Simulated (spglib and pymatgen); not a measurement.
```cif
data_Ce8Mg16
_chemical_formula_sum 'Ce8 Mg16'
_space_group_name_H-M_alt 'Fd-3m :1'
_space_group_IT_number 227
_space_group_name_Hall 'F 4d 2 3 -1d'
_cell_length_a 8.62514
_cell_length_b 8.62514
_cell_length_c 8.62514
_cell_angle_alpha 90.000
_cell_angle_beta 90.000
_cell_angle_gamma 90.000
loop_
_atom_site_label
_atom_site_type_symbol
_atom_site_symmetry_multiplicity
_atom_site_Wyckoff_symbol
_atom_site_fract_x
_atom_site_fract_y
_atom_site_fract_z
_atom_site_occupancy
Ce1 Ce 8 a 0.00000 0.00000 0.00000 1
Mg1 Mg 16 d 0.62500 0.62500 0.62500 1
```

Task: What layers does a cut along (110) meet, and what is the surface unit cell?

Result: Surface mesh 6.099 Å × 8.625 Å, angle 90.0°, area 52.60 Å². The stacking repeats (up to a lateral shift) every 3.049 Å. Layers (atoms within 0.1 Å grouped), per mesh:

```tsv
layer	height (Å)	atoms	gap to next (Å)
1	0.00	Ce2 Mg2	1.52
2	1.52	Mg2	1.52
```

Coordinates from mp-21419 of the Materials Project (computed, not measured). By spglib and pymatgen, symprec 0.01 Å.
